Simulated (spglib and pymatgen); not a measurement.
Total pair distribution g(r) of the ideal crystal, all pairs weighted alike, broadened by a Gaussian of σ = 0.08 Å:

```
r (Å) | g(r)
      2.3 |  0.00
      2.4 | ## 0.15
      2.5 | ############# 1.26
      2.6 | ######################## 2.38
      2.7 | ################## 1.73
      2.8 | ################ 1.55
      2.9 | ############ 1.22
      3.0 | ########### 1.07
      3.1 | ######### 0.92
      3.2 | #################### 2.00
      3.3 | ############################## 2.94
      3.4 | ######################## 2.34
      3.5 | ############### 1.42
      3.6 | ######### 0.89
      3.7 | ########## 1.02
      3.8 | ######## 0.80
      3.9 | #### 0.38
      4.0 | # 0.11
      4.1 | # 0.09
      4.2 | ### 0.30
      4.3 | ###### 0.64
      4.4 | ########### 1.13
      4.5 | ############## 1.34
      4.6 | ################## 1.72
      4.7 | ########## 0.99
      4.8 | ######## 0.82
      4.9 | ######### 0.85
      5.0 | ###### 0.56
      5.1 | ##### 0.51
      5.2 | ####### 0.65
      5.3 | ############# 1.23
      5.4 | ############## 1.35
      5.5 | ######### 0.84
      5.6 | ############ 1.17
      5.7 | ############## 1.35
      5.8 | ############ 1.20
      5.9 | ################ 1.59
      6.0 | ############ 1.22
```

### Question
To which candidate does the pair distribution belong?
A) La(ZnP)3, P6₃/mmc (No. 194), a = b = 4.0490 Å, c = 20.1838 Å, α = β = 90.00°, γ = 120.00°
B) La3PbC, Pm-3m (No. 221), a = b = c = 5.2392 Å, α = β = γ = 90.00°
C) La2Zn5Pb, Cmcm (No. 63), a = 4.5909 Å, b = 16.9954 Å, c = 9.2541 Å, α = β = γ = 90.00°
D) La2ZnSb4, P-4m2 (No. 115), a = b = 4.4301 Å, c = 10.3033 Å, α = β = γ = 90.00°

### Answer
C, La2Zn5Pb, Cmcm (No. 63), a = 4.5909 Å, b = 16.9954 Å, c = 9.2541 Å, α = β = γ = 90.00°

Other candidates: La2ZnSb4, DFT-relaxed, Materials Project mp-1223048; La(ZnP)3, DFT-relaxed, Materials Project mp-1211229; La3PbC, DFT-relaxed, Materials Project mp-10611.

Coordinates from mp-1105849 of the Materials Project (computed, not measured). Analysis: spglib and pymatgen, 0.01 Å.
